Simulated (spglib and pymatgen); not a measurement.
Space group P4/mmm (No. 123); a = b = 3.926 Å, c = 7.137 Å, α = β = γ = 90.00°

```tsv
atom	site	symmetry	x	y	z
Zn	1c	4/mmm	0.5000	0.5000	0.0000
As	1b	4/mmm	0.0000	0.0000	0.5000
Pt	4i	2mm.	0.0000	0.5000	0.2751
Pt	1a	4/mmm	0.0000	0.0000	0.0000
```

What layers does a cut along (001) meet, and what is the surface unit cell?

Surface mesh 3.926 Å × 3.926 Å, angle 90.0°, area 15.41 Å². The stacking repeats (up to a lateral shift) every 7.137 Å. Layers (atoms within 0.1 Å grouped), per mesh:

```
layer  height (Å)  atoms  gap to next (Å)
-----  ----------  -----  ---------------
1            0.00    Pt2             1.60
2            1.60     As             1.60
3            3.21    Pt2             1.96
4            5.17  Pt Zn             1.96
```

The structure is the DFT-relaxed one (GGA, GGA+U or r2SCAN) of Materials Project entry mp-1025356. By spglib and pymatgen, symprec 0.01 Å.
